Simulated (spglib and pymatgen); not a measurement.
```yaml
crystal:
  lattice:
    - [0.00000, 7.10228, 7.10228]
    - [7.10228, 0.00000, 7.10228]
    - [7.10228, 7.10228, 0.00000]
  atoms:
    - { symbol: Pr, position: [0.56129, 0.93871, 0.93871] }
    - { symbol: Pr, position: [0.56129, 0.56129, 0.93871] }
    - { symbol: Pr, position: [0.93871, 0.56129, 0.56129] }
    - { symbol: Pr, position: [0.93871, 0.93871, 0.56129] }
    - { symbol: Pr, position: [0.93871, 0.56129, 0.93871] }
    - { symbol: Pr, position: [0.56129, 0.93871, 0.56129] }
    - { symbol: Pr, position: [0.18831, 0.18831, 0.81169] }
    - { symbol: Pr, position: [0.81169, 0.18831, 0.18831] }
    - { symbol: Pr, position: [0.81169, 0.81169, 0.18831] }
    - { symbol: Pr, position: [0.18831, 0.81169, 0.81169] }
    - { symbol: Pr, position: [0.81169, 0.18831, 0.81169] }
    - { symbol: Pr, position: [0.18831, 0.81169, 0.18831] }
    - { symbol: Pr, position: [0.34383, 0.96851, 0.34383] }
    - { symbol: Pr, position: [0.34383, 0.34383, 0.96851] }
    - { symbol: Pr, position: [0.34383, 0.34383, 0.34383] }
    - { symbol: Pr, position: [0.96851, 0.34383, 0.34383] }
    - { symbol: Mg, position: [0.57795, 0.26615, 0.57795] }
    - { symbol: Mg, position: [0.57795, 0.57795, 0.26615] }
    - { symbol: Mg, position: [0.57795, 0.57795, 0.57795] }
    - { symbol: Mg, position: [0.26615, 0.57795, 0.57795] }
    - { symbol: Ru, position: [0.13727, 0.58819, 0.13727] }
    - { symbol: Ru, position: [0.13727, 0.13727, 0.58819] }
    - { symbol: Ru, position: [0.13727, 0.13727, 0.13727] }
    - { symbol: Ru, position: [0.58819, 0.13727, 0.13727] }
```

**Question.** Give the reciprocal lattice vectors (with 2π) and the volume of the Brillouin zone.

**Answer.** rows in 1/Å:
```
-0.4423   0.4423   0.4423
 0.4423  -0.4423   0.4423
 0.4423   0.4423  -0.4423
```

Zone volume 0.3462 Å⁻³.

**Question.** How many irreducible k-points remain of a Γ-centred 4×4×4 mesh, with time reversal?

**Answer.** 8 of 64.

Structure: Materials Project mp-605873, relaxed with DFT. Worked out with spglib and pymatgen to 0.01 Å.
